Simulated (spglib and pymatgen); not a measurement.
```
CELL_PARAMETERS angstrom
      0.00000     5.46770     5.46770
      5.46770     0.00000     5.46770
      5.46770     5.46770     0.00000
ATOMIC_POSITIONS crystal
  Cs 0.75000 0.75000 0.75000
  Cs 0.25000 0.25000 0.25000
  In 0.00000 0.00000 0.00000
  Cu 0.50000 0.50000 0.50000
  Br 0.74587 0.25413 0.25413
  Br 0.25413 0.74587 0.74587
  Br 0.25413 0.74587 0.25413
  Br 0.74587 0.25413 0.74587
  Br 0.25413 0.25413 0.74587
  Br 0.74587 0.74587 0.25413
```

**Question.** Write the same structure as an XYZ file.

**Answer.** 
```xyz
10
Lattice="0.0000 5.4677 5.4677 5.4677 0.0000 5.4677 5.4677 5.4677 0.0000" Properties=species:S:1:pos:R:3 pbc="T T T"
Cs     8.2015     8.2015     8.2015
Cs     2.7338     2.7338     2.7338
In     0.0000     0.0000     0.0000
Cu     5.4677     5.4677     5.4677
Br     2.7790     5.4677     5.4677
Br     8.1564     5.4677     5.4677
Br     5.4677     2.7790     5.4677
Br     5.4677     8.1564     5.4677
Br     5.4677     5.4677     2.7790
Br     5.4677     5.4677     8.1564
```

Structure: Materials Project mp-1113481, relaxed with DFT. By spglib and pymatgen, symprec 0.01 Å.
